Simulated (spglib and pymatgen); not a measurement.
AgAsSe: a form to analyse

Space group Pnma (No. 62); a = 12.5287 Å, b = 4.0564 Å, c = 6.2661 Å, α = β = γ = 90.00°

```json
[
 {"atom": "Ag", "site": "4c", "symmetry": ".m.", "x": "0.1581", "y": "0.7500", "z": "0.0782"},
 {"atom": "As", "site": "4c", "symmetry": ".m.", "x": "0.0106", "y": "0.7500", "z": "0.3713"},
 {"atom": "Se", "site": "4c", "symmetry": ".m.", "x": "0.1600", "y": "0.2500", "z": "0.8016"}
]
```

Question: Which reflections appear in the electron diffraction pattern down [110]?

Answer: one of each Friedel pair, out to 0.84 1/Å (kinematic intensities, thin crystal, no double diffraction; above 0.5 % of the strongest):

```tsv
hkl	g (1/Å)	d (Å)	I (%)
1 -1 1	0.304	3.286	32
1 -1 -1	0.304	3.286	32
002	0.319	3.133	2.5
2 -2 1	0.542	1.844	1.3
2 -2 -1	0.542	1.844	1.3
1 -1 3	0.544	1.837	27
1 -1 -3	0.544	1.837	27
004	0.638	1.567	38
1 -1 4	0.689	1.452	1.6
1 -1 -4	0.689	1.452	1.6
2 -2 3	0.706	1.417	71
2 -2 -3	0.706	1.417	71
2 -2 4	0.822	1.216	10
2 -2 -4	0.822	1.216	10
1 -1 5	0.839	1.192	40
1 -1 -5	0.839	1.192	40
```

Structure: Materials Project mp-985442, relaxed with DFT. Analysis: spglib and pymatgen, 0.01 Å.
